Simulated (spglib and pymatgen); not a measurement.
**YAgSb2: one structure**

```
YAgSb2
1.0
    4.28925     0.00000     0.00000
    0.00000     4.28925     0.00000
    0.00000     0.00000    10.71386
Y Ag Sb
2 2 4
Direct
  0.00000   0.50000   0.76780
  0.50000   0.00000   0.23220
  0.00000   0.00000   0.50000
  0.50000   0.50000   0.50000
  0.00000   0.00000   0.00000
  0.50000   0.50000   0.00000
  0.00000   0.50000   0.32030
  0.50000   0.00000   0.67970
```

### Question
Give the reciprocal lattice vectors (with 2π) and the volume of the Brillouin zone.

### Answer
rows in 1/Å:
```
1.4649  0.0000  0.0000
0.0000  1.4649  0.0000
0.0000  0.0000  0.5865
```

Zone volume 1.258 Å⁻³.

### Question
How many irreducible k-points remain of a Γ-centred 10×10×4 mesh, with time reversal?

### Answer
63 of 400.

The structure is the DFT-relaxed one (GGA, GGA+U or r2SCAN) of Materials Project entry mp-1078739. Analysis: spglib and pymatgen, 0.01 Å.
